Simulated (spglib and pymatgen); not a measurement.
# Tm₂TeO₆ in P2₁2₁2₁

```cif
data_O24Te4Tm8
_chemical_formula_sum 'Tm8 Te4 O24'
_space_group_name_H-M_alt 'P212121'
_space_group_IT_number 19
_space_group_name_Hall 'P 2ac 2ab'
_cell_length_a 5.17930
_cell_length_b 8.94572
_cell_length_c 9.79806
_cell_angle_alpha 90.000
_cell_angle_beta 90.000
_cell_angle_gamma 90.000
loop_
_space_group_symop_operation_xyz
  'x, y, z'
  '-x+1/2, -y, z+1/2'
  'x+1/2, -y+1/2, -z'
  '-x, y+1/2, -z+1/2'
loop_
_atom_site_label
_atom_site_type_symbol
_atom_site_symmetry_multiplicity
_atom_site_Wyckoff_symbol
_atom_site_fract_x
_atom_site_fract_y
_atom_site_fract_z
_atom_site_occupancy
Tm1 Tm 4 a 0.01770 0.89590 0.03710 1
Tm2 Tm 4 a 0.46030 0.21710 0.13400 1
Te1 Te 4 a 0.03790 0.50510 0.14940 1
O1 O 4 a 0.08990 0.15630 0.47080 1
O2 O 4 a 0.16930 0.05070 0.19740 1
O3 O 4 a 0.19030 0.35760 0.26310 1
O4 O 4 a 0.67750 0.14100 0.32040 1
O5 O 4 a 0.76440 0.38440 0.07080 1
O6 O 4 a 0.24280 0.41490 0.00410 1
```

Task: Decompose the zone-centre vibrations into irreducible representations and say which are IR or Raman active.

Result: Point group 222, 36 atoms in the primitive cell, 108 modes. Γ = 27A + 27B1 + 27B2 + 27B3. Acoustic: B1 + B2 + B3. IR active: 26B1 + 26B2 + 26B3. Raman active: 27A + 26B1 + 26B2 + 26B3. Silent: none. (Labels as in phonopy's character tables, standard setting.)

Structure: Materials Project mp-780172, relaxed with DFT. Worked out with spglib and pymatgen to 0.01 Å.
